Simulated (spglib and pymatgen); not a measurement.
This cell was written in a non-standard basis with a shifted origin.

```
Y(BRh)4
1.0
    0.00000    -5.34710     7.47089
   -5.34710     0.00000     0.00000
    0.00000    -5.34710     0.00000
B Rh Y
8 8 2
Direct
  0.74017   0.58931   0.31047
  0.24017   0.75812   0.97928
  0.74017   0.58931   0.64809
  0.53973   0.08931   0.34853
  0.03973   0.25812   0.67972
  0.53973   0.08931   0.01091
  0.03973   0.92050   0.67972
  0.24017   0.42050   0.97928
  0.53483   0.33795   0.68462
  0.24507   0.08931   0.22302
  0.03483   0.58931   0.93326
  0.74507   0.83795   0.97438
  0.74507   0.34067   0.97438
  0.03483   0.58931   0.43598
  0.53483   0.84067   0.68462
  0.24507   0.08931   0.72574
  0.88995   0.08931   0.32950
  0.38995   0.58931   0.32950
```

Task: What is the symmetry of this crystal? Give space group, standard cell and sites.

Result: Tetragonal, point group 4/mmm, Pearson symbol tP18; the primitive cell holds 18 atoms. Sites, in one of the equivalent choices of origin:

Space group P4₂/nmc, origin choice 1 (No. 137); a = 5.347 Å, b = 5.347 Å, c = 7.471 Å, α = 90.00°, β = 90.00°, γ = 90.00°

```
atom  site  symmetry       x       y       z
----  ----  --------  ------  ------  ------
Y       2b      -4m2  0.0000  0.0000  0.5000
B       8g       .m.  0.0000  0.3312  0.1498
Rh      8g       .m.  0.2486  0.0000  0.1449
```

Coordinates from mp-5984 of the Materials Project (computed, not measured). Analysis: spglib and pymatgen, 0.01 Å.
